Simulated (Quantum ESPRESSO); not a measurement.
**Quick settings and what they miss: Ca (P1, 8 atoms in the cell)**

Self-consistent single point.

```yaml
crystal:
  lattice:
    - [4.56138, 0.00000, 0.00000]
    - [0.00000, 4.56138, 0.00000]
    - [0.00000, 0.00000, 16.03135]
  atoms:
    - { symbol: Ca, position: [0.01824, 0.48362, 0.68895] }
    - { symbol: Ca, position: [0.00779, 0.50305, 0.93877] }
    - { symbol: Ca, position: [0.99604, 0.51456, 0.18513] }
    - { symbol: Ca, position: [0.98328, 0.49687, 0.43562] }
    - { symbol: Ca, position: [0.50981, 0.01246, 0.06302] }
    - { symbol: Ca, position: [0.51658, 0.99459, 0.81370] }
    - { symbol: Ca, position: [0.49027, 0.98783, 0.56203] }
    - { symbol: Ca, position: [0.47798, 0.00703, 0.31279] }
```

Method of the run: PBEsol, GBRV 1.5 ultrasoft (PBESOL) pseudopotentials (plane waves; Quantum ESPRESSO).

Base settings: ecutwfc = 40 Ry; ecutrho = 200 Ry; occupations = smearing; smearing = fd; degauss = 0.0036749 Ry; potentials = {Ca: ca_pbesol_v1.uspp.F.UPF}; K_POINTS = automatic 4 4 1 1 1 1; conv_thr = 1e-10 Ry; mixing_beta = 0.7.

Tight run (finer mesh or higher cutoff; not a proven limit): ecutwfc: 40 Ry → 56 Ry; ecutrho: 200 Ry → 280 Ry; conv_thr: 1e-10 Ry → 7.3e-11 Ry; K_POINTS: automatic 4 4 1 1 1 1 → automatic 6 6 2 1 1 1. It gave Fermi level (on the code's own zero) 5.05 eV; pressure -0.51 GPa; largest force (vector length) 0.151 eV/Å.

Quick runs, as changes from the base:
- A: the base itself
- B: ecutwfc: 40 Ry → 20 Ry; ecutrho: 200 Ry → 100 Ry; K_POINTS: automatic 4 4 1 1 1 1 → automatic 2 2 2 1 1 1
- C: degauss: 0.0036749 Ry → 0.036749 Ry; conv_thr: 1e-10 Ry → 7.3e-06 Ry; pseudopotentials: {Ca: ca_pbesol_v1.uspp.F.UPF} → {Ca: ca_lda_v1.uspp.F.UPF}; K_POINTS: automatic 4 4 1 1 1 1 → automatic 4 4 4 1 1 1 [LDA (PZ)]
- D: ecutwfc: 40 Ry → 28 Ry; ecutrho: 200 Ry → 140 Ry; K_POINTS: automatic 4 4 1 1 1 1 → automatic 4 4 4 1 1 1

Energies are extrapolated to zero smearing width, which holds to low order in the width alone (under cold and Methfessel-Paxton smearing the free energy itself is taken).

Dashes: time of B, under 30 s; energy of C, another energy zero.

† marks runs with another functional, U, potentials or spin treatment: their distance from the tight run is not a convergence error alone.

The count of work is k-points × plane waves × bands × iterations; it is no time. Core times come from one kind of shared machine and are given to one figure; runs under 30 s give none.

The starting cell comes from a database of computed structures (which also holds hypothetical and non-ambient phases and stackings), without a prior relaxation at this level. Its atoms were displaced at random from the sites of space group no. 92. Without a gap this mesh is coarse (it stands for a supercell whose shortest vector is 16 Å).

| run | energy less tight (meV/atom) | pressure less tight (GPa) | largest miss in a force vector (eV/Å) | count of work / tight | core time / tight (rough) |
|---|---|---|---|---|---|
| A | -1.9 | -0.08 | 0.003 | 0.13 | 0.1 |
| B | 257.3 | -3.06 | 0.024 | 0.026 | – |
| C† | – | -0.75 | 0.035 | 0.36 | 0.4 |
| D | -5.0 | 0.11 | 0.002 | 0.30 | 0.2 |

Among the runs at the tight run's level, the energy misses run from 1.9 to 257.3 meV/atom.

Left out of this page: 2 runs of the series outside the window shown, repeating another row's setting, or not comparable.
